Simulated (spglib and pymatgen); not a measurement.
TaCoB: one structure

Space group Pmmn, origin choice 1 (No. 59); a = 3.2835 Å, b = 16.9772 Å, c = 5.8906 Å, α = β = γ = 90.00°

```csv
atom,site,symmetry,x,y,z
Ta,4e,m..,0.0000,0.3207,0.5284
Ta,4e,m..,0.0000,0.3750,0.0219
Ta,2b,mm2,0.5000,0.0000,0.3563
Co,4e,m..,0.0000,0.2262,0.1445
Co,4e,m..,0.0000,0.0711,0.6501
Co,2a,mm2,0.0000,0.0000,0.0060
B,4e,m..,0.0000,0.2014,0.7677
B,4e,m..,0.0000,0.1003,0.2709
B,2b,mm2,0.0000,0.5000,0.2312
```

Primitive lattice vectors (Å):
```
 3.2835   0.0000   0.0000
 0.0000  16.9772   0.0000
 0.0000   0.0000   5.8906
```

**Question.** Give the reciprocal lattice vectors (with 2π) and the volume of the Brillouin zone.

**Answer.** rows in 1/Å:
```
1.9136  0.0000  0.0000
0.0000  0.3701  0.0000
0.0000  0.0000  1.0666
```

Zone volume 0.7554 Å⁻³.

**Question.** How many irreducible k-points remain of a Γ-centred 10×2×6 mesh, with time reversal?

**Answer.** 48 of 120.

The structure is the DFT-relaxed one (GGA, GGA+U or r2SCAN) of Materials Project entry mp-1193187. By spglib and pymatgen, symprec 0.01 Å.
